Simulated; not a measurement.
DFT, PBE, plane waves, the program's default PAW files: diamond-structure Si with a vacancy, atoms displaced (Si63), unrelaxed at the host's lattice constant, 63 atoms. Basis and mesh were picked for this test and aren't claimed converged.

Input for the program:
```yaml
crystal:
  lattice:
    - [10.862, 0.0, 0.0]
    - [0.0, 10.862, 0.0]
    - [0.0, 0.0, 10.862]
  atoms:
    - { symbol: Si, position: [0.126389, 0.121375, 0.125039] }
    - { symbol: Si, position: [0.004303, 0.24869, 0.254899] }
    - { symbol: Si, position: [0.122929, 0.372701, 0.376185] }
    - { symbol: Si, position: [0.250008, 0.000147, 0.25195] }
    - { symbol: Si, position: [0.374867, 0.128965, 0.374356] }
    - { symbol: Si, position: [0.249248, 0.251805, 0.001184] }
    - { symbol: Si, position: [0.371493, 0.376766, 0.123593] }
... (53 lines of coordinates left out) ...
    - { symbol: Si, position: [0.875927, 0.627208, 0.87498] }
    - { symbol: Si, position: [0.745359, 0.753433, 0.503081] }
    - { symbol: Si, position: [0.872269, 0.878144, 0.62251] }
kpoints:
  mp_grid: { grid: [2, 2, 2] }
hamiltonian:
  xc: pbe
  pseudopotentials: { kind: paw }
scf:
  occupations: { method: gaussian, width: 0.05 }
output:
  forces: true
```

The program reports k-points after symmetry: 8, bands at the start: 189, electrons: 252, plane waves at Γ: 25173, cutoff (eV): 420, FFT grid: 75×75×75, symmetry operations: 1.

Hardware: Arm Neoverse V2, 96 cores on 1 socket, no SMT, 1 L3 cache group.

Wall times, medians of two to five repeats, each run alone on the node (launch to exit). Unless noted, each process is bound to its own block of adjacent cores. The times hold for this build (release build for Arm (Neoverse V2), one process with threads). Scratch files lie in a memory file system.

Started as
```bash
OMP_NUM_THREADS=32 DFT_TIMINGS=1 dft run --backend cpu --threads 32 --max-ram 200GiB --events-out run.ndjson --runs-dir run.runs --progress --plain run.yaml
```
(32 threads, --pin auto (default)) it takes 4.9 s and 8 SCF iterations.

How long does it take after this change: 16 threads, free to use the whole host (workers bound by the program), --pin on?

About 7.8 s (3 runs within 1 %): 1.6× as long, on 16 cores in place of 32, so 0.79× the core-time. The largest move is in band solves (diag): 3.7 s to 6.0 s. Applications of H to a band go from 23278 to 23284. Change in the result: energy under 0.001 meV/atom, forces (largest component) under 0.001 meV/Å.
